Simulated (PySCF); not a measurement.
C2Br2ClF, SMILES FC(Cl)=C(Br)Br. Atoms are numbered in the order given.

```xyz
6

F     -2.3985    -0.2676     0.0000
C     -1.1579    -0.7455     0.0000
Cl    -1.0800    -2.4615     0.0000
C     -0.0787     0.0780     0.0000
Br    -0.3324     1.9462     0.0000
Br     1.6857    -0.5674     0.0000
```
Charge 0, spin multiplicity 1.

The structure is a stationary point at PBE-D3(BJ)/def2-SVP. This is a generated structure with no PubChem entry under its InChIKey; it may be hypothetical.

Level of theory: PySCF with KT2/pcSseg-1.

GIAO shieldings, no solvent; atoms alike by connectivity are averaged. δ = σ(ref) − σ: ¹⁹F against CFCl3 (σ = 127.1 ppm); ¹³C against TMS (σ = 185.1 ppm); ³⁵Cl against HCl (σ = 945.4 ppm), references at their B3LYP-D3(BJ)/def2-TZVP geometries, non-relativistic (without spin–orbit terms, shifts of atoms bonded to Cl or Br come out too high).

```
nucleus  atoms  count  δ (ppm)
-------  -----  -----  -------
¹⁹F         F1      1    -82.4
¹³C         C2      1    155.6
¹³C         C4      1    117.5
³⁵Cl       Cl3      1    310.1
```
